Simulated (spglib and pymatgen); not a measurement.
**TmInPd in P-62m**

Space group P-62m (No. 189); a = 7.6542 Å, b = 7.6542 Å, c = 3.7362 Å, α = 90.00°, β = 90.00°, γ = 120.00°

```
atom  site  symmetry       x       y       z
----  ----  --------  ------  ------  ------
Tm      3g       m2m  0.4060  0.4060  0.5000
In      3f       m2m  0.0000  0.2626  0.0000
Pd      1b      -62m  0.0000  0.0000  0.5000
Pd      2c      -6..  0.3333  0.6667  0.0000
```

Question: Decompose the zone-centre vibrations into irreducible representations and say which are IR or Raman active.

Answer: Point group -6m2, 9 atoms in the primitive cell, 27 modes. Γ = 2A1' + 2A2' + 7E' + A1'' + 4A2'' + 2E''. Acoustic: E' + A2''. IR active: 6E' + 3A2''. Raman active: 2A1' + 6E' + 2E''. Silent: 2A2' + A1''. (Labels as in phonopy's character tables, standard setting.)

Coordinates from mp-1078235 of the Materials Project (computed, not measured). Worked out with spglib and pymatgen to 0.01 Å.
